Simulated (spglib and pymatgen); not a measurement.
## Ba₂Eu₃Si₇ in P-62m

```cif
data_Ba2Eu3Si7
_chemical_formula_sum 'Ba2 Eu3 Si7'
_space_group_name_H-M_alt 'P-62m'
_space_group_IT_number 189
_space_group_name_Hall 'P -6 -2'
_cell_length_a 9.28502
_cell_length_b 9.28502
_cell_length_c 4.10701
_cell_angle_alpha 90.000
_cell_angle_beta 90.000
_cell_angle_gamma 120.000
loop_
_atom_site_label
_atom_site_type_symbol
_atom_site_symmetry_multiplicity
_atom_site_Wyckoff_symbol
_atom_site_fract_x
_atom_site_fract_y
_atom_site_fract_z
_atom_site_occupancy
Ba1 Ba 2 c 0.33333 0.66667 0.00000 1
Eu1 Eu 3 g 0.25377 0.25377 0.50000 1
Si1 Si 1 a 0.00000 0.00000 0.00000 1
Si2 Si 3 f 0.00000 0.25689 0.00000 1
Si3 Si 3 g 0.60166 0.60166 0.50000 1
```

**Question.** How many optical modes are there at Γ, of which symmetry, and which show in IR and Raman spectra?

**Answer.** Point group -6m2, 12 atoms in the primitive cell, 36 modes. Γ = 3A1' + 3A2' + 9E' + A1'' + 5A2'' + 3E''. Acoustic: E' + A2''. IR active: 8E' + 4A2''. Raman active: 3A1' + 8E' + 3E''. Silent: 3A2' + A1''. (Labels as in phonopy's character tables, standard setting.)

Coordinates from mp-1102914 of the Materials Project (computed, not measured). Worked out with spglib and pymatgen to 0.01 Å.
